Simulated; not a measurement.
## What each level gives and costs: CuCl (P6_3mc, 4 atoms in the cell)

```
CuCl
1.0
    3.78107     0.00000     0.00000
   -1.89054     3.27450     0.00000
    0.00000     0.00000     6.21719
Cu Cl
2 2
Cartesian
  1.89054   1.09150   5.43457
  0.00000   2.18300   2.32598
  1.89054   1.09150   3.11407
  0.00000   2.18300   0.00547
```

Program: an electronic-structure code, default PAW files made with PBE; each row names its functional.

Base settings: basis.ecutwfc = 420 eV; kpoints.mp_grid.grid = 6 6 3; hamiltonian.xc = hse06; hamiltonian.pseudopotentials = {kind: paw} (the program's default PAW files); scf.occupations.method = fixed.

Differences are taken from HSE06, a reference of convenience: it is no measurement, and no ranking of the functionals follows.

Core times come from one kind of shared machine and are given to one figure; runs under 30 s give none.

The starting cell comes from a database of computed structures (which also holds hypothetical and non-ambient phases and stackings), without a prior relaxation at this level. The program's pressure includes its estimate of the finite-basis (Pulay) stress.

```tsv
level	gap on the mesh less reference (eV)	pressure less reference (GPa)	core time / reference (rough)
PBEsol	-1.936	-4.80	–
PBE0	0.714	-0.16	0.9
HSE06	0.000	0.00	1
```

PBEsol ran in under 30 s, against roughly 100 s for HSE06.

Keys are those of the program.
